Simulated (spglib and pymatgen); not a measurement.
```cif
data_La16Rh12
_chemical_formula_sum 'La16 Rh12'
_space_group_name_H-M_alt 'I-43d'
_space_group_IT_number 220
_space_group_name_Hall 'I -4bd 2c 3'
_cell_length_a 8.98537
_cell_length_b 8.98537
_cell_length_c 8.98537
_cell_angle_alpha 90.000
_cell_angle_beta 90.000
_cell_angle_gamma 90.000
loop_
_atom_site_label
_atom_site_type_symbol
_atom_site_symmetry_multiplicity
_atom_site_Wyckoff_symbol
_atom_site_fract_x
_atom_site_fract_y
_atom_site_fract_z
_atom_site_occupancy
La1 La 16 c 0.19617 0.19617 0.19617 1
Rh1 Rh 12 b 0.12500 0.50000 0.25000 1
```

Task: Which lines does a powder of this crystal give with Cu Kα radiation (λ = 1.54184 Å)?

Result: Simulated powder pattern, Cu Kα, λ = 1.54184 Å (kinematic, ideal powder, no thermal factors, no anomalous dispersion; the 30 strongest lines at most, above 1 %, up to 2θ = 90°):

```csv
2θ (°),d (Å),I/Imax (%),hkl
28.09,3.177,19,(220)
31.49,2.841,100,(310)
37.45,2.401,45,(321)
40.14,2.246,3.7,(400)
45.13,2.009,9.6,(420)
47.46,1.916,12,(332)
49.71,1.834,12,(422)
51.89,1.762,32,(431)+(510)
56.06,1.640,8.3,(521)
60.04,1.541,1.2,(530)
63.86,1.458,20,(532)+(611)
65.73,1.421,5.8,(620)
67.56,1.386,9.4,(541)
72.94,1.297,5.8,(444)
74.70,1.271,1.8,(543)+(710)
76.44,1.246,1.9,(640)
78.17,1.223,19,(721)+(633)
79.89,1.201,7.3,(642)
85.00,1.141,8.4,(651)+(732)
```

The structure is the DFT-relaxed one (GGA, GGA+U or r2SCAN) of Materials Project entry mp-626. By spglib and pymatgen, symprec 0.01 Å.
